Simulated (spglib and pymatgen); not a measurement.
NiH2O2: one structure

Space group C2/m (No. 12); a = 5.4530 Å, b = 3.1734 Å, c = 4.6188 Å, α = γ = 90.00°, β = 93.79°

```csv
atom,site,symmetry,x,y,z
Ni,2a,2/m,0.0000,0.0000,0.0000
H,4i,m,0.3075,0.0000,0.5680
O,4i,m,0.1807,0.5000,0.2212
```

List the strongest reflections for Cu Kα radiation (λ = 1.54184 Å).

Simulated powder pattern, Cu Kα, λ = 1.54184 Å (kinematic, ideal powder, no thermal factors, no anomalous dispersion; the 30 strongest lines at most, above 1 %, up to 2θ = 90°):

```json
[
 {"2θ (°)": "19.26", "d (Å)": "4.609", "I/Imax (%)": "100", "hkl": "(001)"},
 {"2θ (°)": "32.67", "d (Å)": "2.741", "I/Imax (%)": "28", "hkl": "(110)"},
 {"2θ (°)": "32.92", "d (Å)": "2.721", "I/Imax (%)": "9.2", "hkl": "(200)"},
 {"2θ (°)": "37.25", "d (Å)": "2.414", "I/Imax (%)": "31", "hkl": "(-2 0 1)"},
 {"2θ (°)": "37.61", "d (Å)": "2.391", "I/Imax (%)": "8.5", "hkl": "(-1 1 1)"},
 {"2θ (°)": "38.78", "d (Å)": "2.322", "I/Imax (%)": "62", "hkl": "(111)"},
 {"2θ (°)": "39.09", "d (Å)": "2.304", "I/Imax (%)": "4.7", "hkl": "(002)"},
 {"2θ (°)": "39.57", "d (Å)": "2.278", "I/Imax (%)": "4.9", "hkl": "(201)"},
 {"2θ (°)": "50.16", "d (Å)": "1.819", "I/Imax (%)": "13", "hkl": "(-2 0 2)"},
 {"2θ (°)": "50.91", "d (Å)": "1.794", "I/Imax (%)": "14", "hkl": "(-1 1 2)"},
 {"2θ (°)": "52.74", "d (Å)": "1.736", "I/Imax (%)": "19", "hkl": "(112)"},
 {"2θ (°)": "53.81", "d (Å)": "1.704", "I/Imax (%)": "7.2", "hkl": "(202)"},
 {"2θ (°)": "58.14", "d (Å)": "1.587", "I/Imax (%)": "9.1", "hkl": "(020)"},
 {"2θ (°)": "58.63", "d (Å)": "1.575", "I/Imax (%)": "17", "hkl": "(310)"},
 {"2θ (°)": "60.24", "d (Å)": "1.536", "I/Imax (%)": "2.3", "hkl": "(003)"},
 {"2θ (°)": "61.09", "d (Å)": "1.517", "I/Imax (%)": "9.7", "hkl": "(-3 1 1)"},
 {"2θ (°)": "61.84", "d (Å)": "1.500", "I/Imax (%)": "7.6", "hkl": "(021)"},
 {"2θ (°)": "63.52", "d (Å)": "1.465", "I/Imax (%)": "5.6", "hkl": "(311)"},
 {"2θ (°)": "68.08", "d (Å)": "1.377", "I/Imax (%)": "2.0", "hkl": "(-2 0 3)"},
 {"2θ (°)": "68.45", "d (Å)": "1.371", "I/Imax (%)": "2.6", "hkl": "(220)"},
 {"2θ (°)": "69.05", "d (Å)": "1.360", "I/Imax (%)": "2.1", "hkl": "(400)"},
 {"2θ (°)": "69.09", "d (Å)": "1.360", "I/Imax (%)": "9.1", "hkl": "(-1 1 3)"},
 {"2θ (°)": "70.46", "d (Å)": "1.336", "I/Imax (%)": "2.1", "hkl": "(-3 1 2)"},
 {"2θ (°)": "71.10", "d (Å)": "1.326", "I/Imax (%)": "7.1", "hkl": "(-2 2 1)"},
 {"2θ (°)": "71.38", "d (Å)": "1.321", "I/Imax (%)": "2.8", "hkl": "(113)"},
 {"2θ (°)": "72.66", "d (Å)": "1.301", "I/Imax (%)": "3.9", "hkl": "(203)"},
 {"2θ (°)": "73.95", "d (Å)": "1.282", "I/Imax (%)": "3.7", "hkl": "(401)"},
 {"2θ (°)": "80.30", "d (Å)": "1.196", "I/Imax (%)": "5.2", "hkl": "(-2 2 2)"},
 {"2θ (°)": "83.20", "d (Å)": "1.161", "I/Imax (%)": "3.5", "hkl": "(222)"},
 {"2θ (°)": "84.00", "d (Å)": "1.152", "I/Imax (%)": "2.2", "hkl": "(004)"}
]
```

Coordinates from mp-1180084 of the Materials Project (computed, not measured). By spglib and pymatgen, symprec 0.01 Å.
